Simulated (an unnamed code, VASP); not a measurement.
# SiBRh3 (Rh3SiB antiperovskite): VASP beside the unnamed code, part 2 of 2

One calculation is typed for both programs; each brings its own data sets. How far apart do they land? The cell is generated by rule, not measured, and may not be a known phase. The cell is taken from a series of runs on this material, whose earlier steps may have relaxed, scaled, displaced or heated it; both programs get it as it stands.

VASP 6.6.1 and the unnamed code.

So far: The structure; the unnamed code: relaxation of cell and atoms, LDA; VASP: relaxation of cell and atoms, LDA; Differences.

## (5) VASP: zone-centre phonons, LDA

Level of this step: LDA; plane waves and PAW (Si, Rh_pv, B); invented cell (VASP).

Second derivatives magnify differences that forces hide, and they need a tight electronic threshold.

Input file INCAR:

```
SYSTEM = SiBRh3
PREC = Accurate
ENCUT = 500
EDIFF = 1E-08
NELM = 120
ISMEAR = 1
SIGMA = 0.2
LREAL = .FALSE.
ALGO = Normal
GGA = CA
NBANDS = 32
LASPH = .TRUE.
LORBIT = 11
LWAVE = .FALSE.
LCHARG = .FALSE.
ISIF = 2
IBRION = 8
GGA_COMPAT = .FALSE.
KPAR = 2
```

Input file POSCAR:

```
SiBRh3
1.0
    3.9701532961      0.0000000000      0.0000000000
    0.0000000000      3.9701532961      0.0000000000
    0.0000000000      0.0000000000      3.9701532961
Si Rh B
1 3 1
Direct
    0.0000000000      0.0000000000      0.0000000000
    0.5000000000      0.5000000000      0.0000000000
    0.5000000000      0.0000000000      0.5000000000
    0.0000000000      0.5000000000      0.5000000000
    0.5000000000      0.5000000000      0.5000000000
```

Input file KPOINTS:

```
Automatic mesh
0
Gamma
4 4 4
0 0 0
```

Potentials, in the order of the species: Si, Rh_pv and B (LDA family, release 64).

The run is started by

```
$ mpirun -np 2 vasp_std
```

Numbers of over 12 decimals in the logs are rounded to 6 here.

Log:

```text
[... set-up lines as in an earlier step ...]
 entering main loop
       N       E                     dE             d eps       ncg     rms          rms(c)
DAV:   1     0.579983276921E+03    0.57998E+03   -0.30727E+04   640   0.171E+03
DAV:   2    -0.229284369603E+02   -0.60291E+03   -0.58899E+03   704   0.528E+02
DAV:   3    -0.433791726343E+02   -0.20451E+02   -0.20119E+02   760   0.101E+02
DAV:   4    -0.436328775379E+02   -0.25370E+00   -0.25321E+00   672   0.111E+01
[...]
DAV:  12    -0.403858025887E+02    0.99154E-06   -0.84181E-06   688   0.208E-02    0.396E-03
DAV:  13    -0.403858023406E+02    0.24806E-06   -0.97889E-07   688   0.577E-03    0.290E-03
DAV:  14    -0.403858023413E+02   -0.67575E-09   -0.56202E-08   632   0.127E-03
   1 F= -.40385802E+02 E0= -.40384042E+02  d E =-.528188E-02
 Linear response reoptimize wavefunctions to high precision
DAV:   1    -0.403858023393E+02    0.19909E-08   -0.76820E-09   544   0.694E-04
DAV:   2    -0.403858023393E+02    0.27285E-10   -0.57854E-10   344   0.159E-04
 Linear response DOF=           4
 Linear response progress:
[...]
RMM:  16    -0.551165386596E+00   -0.10006E-07   -0.40303E-08  1826   0.538E-05    0.971E-07
RMM:  17    -0.551165408245E+00   -0.21649E-07   -0.16114E-07  1858   0.457E-05    0.785E-07
RMM:  18    -0.551165405591E+00    0.26532E-08   -0.77645E-08  1092   0.375E-05    0.752E-07
 first order change of Fermi-energy   0.94620E-03
 force on displaced ion       2 direction 3 :  -0.000  -0.000 -28.588
 Linear response progress:
  Degree of freedom:   4/  4
       N       E                     dE             d eps       ncg     rms          rms(c)
RMM:   1    -0.506330630761E-01   -0.50633E-01    0.64210E-02  1885   0.216E+00
RMM:   2    -0.482922819387E-01    0.23408E-02   -0.51178E-03  1737   0.300E-01    0.166E-01
RMM:   3    -0.478008815130E-01    0.49140E-03   -0.22845E-03  1721   0.205E-01    0.719E-02
RMM:   4    -0.481395177527E-01   -0.33864E-03   -0.74454E-04  1802   0.106E-01    0.162E-02
[...]
RMM:  11    -0.482183815743E-01   -0.10075E-06   -0.12016E-07  1995   0.123E-04    0.172E-05
RMM:  12    -0.482184336231E-01   -0.52049E-07    0.72984E-08  1943   0.362E-05    0.636E-06
RMM:  13    -0.482184307448E-01    0.28783E-08   -0.24644E-08  1973   0.148E-05    0.799E-07
 first order change of Fermi-energy  -0.20118E-03
 force on displaced ion       5 direction 1 : -13.997   0.000  -0.000
 Linear response finished
```

OUTCAR, selected parts (step 5):

```text
  Total        0.4389216      0.4389216      0.4389216      0.0000000      0.0000000      0.0000000
  in kB       11.2376564     11.2376564     11.2376564      0.0000000      0.0000000      0.0000000
  external PRESSURE =      11.2376564 kB  Pullay stress =       0.0000000 kB

 POSITION                                       TOTAL-FORCE (eV/Angst)
 -----------------------------------------------------------------------------------
      0.00000      0.00000      0.00000         0.000000      0.000000      0.000000
      1.98508      1.98508      0.00000         0.000000      0.000000      0.000000
      1.98508      0.00000      1.98508         0.000000      0.000000      0.000000
      0.00000      1.98508      1.98508         0.000000      0.000000      0.000000
      1.98508      1.98508      1.98508         0.000000      0.000000      0.000000
 -----------------------------------------------------------------------------------
    total drift:                                0.000000      0.000000     -0.000000

[... 2 further parts left out ...]
```

## (6) the unnamed code: zone-centre phonons, LDA

The same cell, functional (in two slightly different forms), mesh and smearing now go to the unnamed code, which takes its cutoff from its data sets.

The cell is taken from a series of runs on this material, whose earlier steps may have relaxed, scaled, displaced or heated it; both programs get it as it stands.

Input file input.yaml:

```yaml
crystal:
  lattice:
    - [3.9701532961, 0.0, 0.0]
    - [0.0, 3.9701532961, 0.0]
    - [0.0, 0.0, 3.9701532961]
  atoms:
    - { symbol: Si, position: [0.0, 0.0, 0.0] }
    - { symbol: Rh, position: [0.5, 0.5, 0.0] }
    - { symbol: Rh, position: [0.5, 0.0, 0.5] }
    - { symbol: Rh, position: [0.0, 0.5, 0.5] }
    - { symbol: B, position: [0.5, 0.5, 0.5] }
kpoints:
  mp_grid: { grid: [4, 4, 4] }
hamiltonian:
  xc: lda
scf:
  occupations: { method: methfessel_paxton, width: 0.2 }
output:
  eigenvalues: true
phonons:
  method: dfpt
  qmesh: [2, 2, 2]
  temperatures: { t_max: 1000, t_step: 50 }
  qpath:
    path:
      - [[0.0, 0.0, 0.0], [0.0, 0.5, 0.0], [0.5, 0.5, 0.0], [0.0, 0.0, 0.0], [0.5, 0.5, 0.5], [0.0, 0.5, 0.0]]
      - [[0.5, 0.5, 0.5], [0.5, 0.5, 0.0]]
    npoints: 10
```

The run is started by

```
$ dft run input.yaml --threads 4 --pin off --max-ram 16384MiB --backend cpu --events-out ev --progress --plain --runs-dir out
```

Log:

```text
[...]
Crystal: 5 atoms, lattice volume = 62.578 Å³
Basis set: ecut = 420 eV, 1237 PW (Γ), exchange–correlation on 54×54×54 points (8 copies of the dense FFT grid, shifted against one another)
Bands: 35, of which v1, the nominal top of the filled ones, is band 29 counted from 1 (28 counted from 0)
Symmetry: 48 space group operations
k-points: 10 of 64
[...]
largest difference from the sums on the solved wave vectors: F 4.63e-2 eV, S 6.75e-5 and C_V 2.13e-5 eV/K
  zero-point energy: 0.199329 eV/cell   skipped modes (ω ≤ 0): 901, of them read as no rigid motion or as one in doubt: 898 (5.377e0 modes/cell left out, lowest -155.97 cm⁻¹)   left out of the sums: 3.59e-1 of the cell's modes: C_V's classical limit lies that fraction below 3 k_B per atom; for a crystal, a wire or a layer, F and S can be off by more, and a phonons.interpolated_qmesh denser along its periods is the remedy for the sampling
[key lines of the parts left out:]
SCF converged after 10 iterations
Free energy (F): -19595.273686 eV
Fermi energy:    18.538847 eV
```

Wall time 56 s (4 threads of Arm Neoverse V1, shared host); peak memory 0.55 GiB.

## (7) Comparison

What differs besides the data sets and the points named for the pairs above, as far as they apply: VASP's run holds the zone centre alone; the data sets hold 58 valence electrons in the unnamed code (on its default PAW (the set named soft_2) files) and 52 in VASP. Total energies have different zeros and are not compared.

Compared:

| quantity | unnamed code | VASP | difference |
| --- | --- | --- | --- |
| optical mode 1 to 3 (imaginary, printed as negative) (cm⁻¹) | -147.6 | -144.8 | -2.8 |
| optical mode 4 to 6 (imaginary, printed as negative) (cm⁻¹) | -74.0 | -75.3 | +1.3 |
| optical mode 7 to 9 (cm⁻¹) | 172.4 | 172.2 | +0.15 % |
| optical mode 10 to 12 (cm⁻¹) | 625.4 | 639.8 | -2.26 % |

Modes are paired by rising frequency, not by their patterns, so a pair may set unlike modes beside each other; they are those without the splitting of longitudinal modes.

## (8) Outcome

```
difference in volume (relaxation of cell and atoms, LDA)                                                          : -0.35 %
r.m.s. difference of the optical zone-centre modes, each program's sorted by frequency (zone-centre phonons, LDA) : 7.4 cm⁻¹
difference in optical mode 10 to 12 (zone-centre phonons, LDA)                                                    : -2.3 %
```

What this shows: The difference in volume is -0.35 % (relaxation of cell and atoms, LDA), within the 1.2 % picked in this series as the mark of a large difference, as far as the stopping tolerances let one tell. The data sets hold unlike numbers of valence electrons (58 in the unnamed code and 52 in VASP), so part of the differences may come from the potentials. Among the rows given in per cent, the largest difference of the zone-centre phonons, LDA pair is in optical mode 10 to 12, -2.3 %. 1 further pair of this series is not shown here. Such differences can come from data sets, numerical settings and the points named under the comparisons, not from the functional's error against experiment.

[Lines on the potential files, build, host, timing and source positions are cut from VASP's logs without a mark.]

[Logs are printed without paths, hosts, clocks, repeated set-up lines and the standing remarks that a program may print on its own settings, such as how far it seeks lower states.]

[Hosts, paths, dates, database ids (printed as entryN), source tags and the programs' standing remarks are cut or masked in the printed files.]

[VASP runs that did not converge can be left out without a line of their own.]
